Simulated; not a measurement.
In doubt: masses and optical values from hybrid runs of this build are listed as unsure, which bears on the screening that GW takes from such a start.

Rows from a G0W0 calculation on TlZnI2Br (perovskite-derived) (P4/mmm) (G0W0 on HSE06, plane waves, PAW; 2×2×4 mesh, 286 empty bands, screening to 84 eV), in eV. Spin-orbit coupling is left out.

| row | k | band | start | Σx | Σc at the solution | Vxc |
| --- | --- | --- | --- | --- | --- | --- |
| A | (-0.500, -0.500, -0.500) | v1 | 4.911 | -17.917 | 2.057 | -15.695 |
| B | (-0.500, -0.500, -0.500) | c1 | 10.081 | -6.886 | -4.027 | -11.021 |
| C | Γ | v1 | 4.169 | -17.685 | 2.113 | -15.417 |
| D | Γ | c2 | 10.761 | -6.713 | -3.838 | -10.726 |
| E | (-0.500, -0.500, -0.500) | v2 | 4.612 | -19.849 | 2.039 | -17.703 |
| F | Γ | c1 | 5.261 | -9.893 | -3.289 | -13.419 |

Question: Work out each quasiparticle level and how far it moved.

The quasiparticle equation reads E = start + Σx + Σc(E) − Vxc.

| row | E (eV) | shift (eV) |
| --- | --- | --- |
| A | 4.745 | −0.166 |
| B | 10.190 | +0.109 |
| C | 4.014 | −0.155 |
| D | 10.936 | +0.175 |
| E | 4.505 | −0.106 |
| F | 5.498 | +0.237 |

The gap over the computed points goes from 0.35 eV to 0.75 eV.

Limits: not at the basis limit; no spin-orbit coupling; coarse k mesh.

The run (G0W0, HSE06, TlZnI2Br, 5 atoms, k-mesh 2×2×4, cutoff 420 eV, 286 empty bands, screening cutoff 84 eV, contour deformation) took 3.1 min on 4 threads of Arm Neoverse V1, shared host.

[Runs of the session that timed out or met a known fault of the program may be left out.]

[Cells called generated may have been cut or substituted from an entry of the Crystallography Open Database or the Materials Project.]

[Hosts, paths, dates, database ids (printed as entryN), source tags and the programs' standing remarks are cut or masked in the printed files.]
